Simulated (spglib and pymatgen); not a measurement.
Ag₂Cl₃ structure problem

```yaml
crystal:
  lattice:
    - [3.30943, 1.91070, 6.04822]
    - [-3.30943, 1.91070, 6.04822]
    - [0.00000, -3.82140, 6.04822]
  atoms:
    - { symbol: Ag, position: [0.84278, 0.84278, 0.84278] }
    - { symbol: Ag, position: [0.15722, 0.15722, 0.15722] }
    - { symbol: Ag, position: [0.65722, 0.65722, 0.65722] }
    - { symbol: Ag, position: [0.34278, 0.34278, 0.34278] }
    - { symbol: Cl, position: [0.56827, 0.25000, 0.93173] }
    - { symbol: Cl, position: [0.43172, 0.75000, 0.06828] }
    - { symbol: Cl, position: [0.93173, 0.56827, 0.25000] }
    - { symbol: Cl, position: [0.06827, 0.43172, 0.75000] }
    - { symbol: Cl, position: [0.25000, 0.93173, 0.56827] }
    - { symbol: Cl, position: [0.75000, 0.06827, 0.43172] }
```

Task: Compute the reciprocal basis b1, b2, b3 (a_i·b_j = 2π δ_ij).

Result: rows in 1/Å:
```
 0.9493   0.5481   0.3463
-0.9493   0.5481   0.3463
 0.0000  -1.0961   0.3463
```

Zone volume 1.081 Å⁻³.

Task: Reduce the Γ-centred 6×6×6 Monkhorst–Pack mesh by symmetry and time reversal: how many points are left?

Result: 32 of 216.

Structure: Materials Project mp-864635, relaxed with DFT. Worked out with spglib and pymatgen to 0.01 Å.
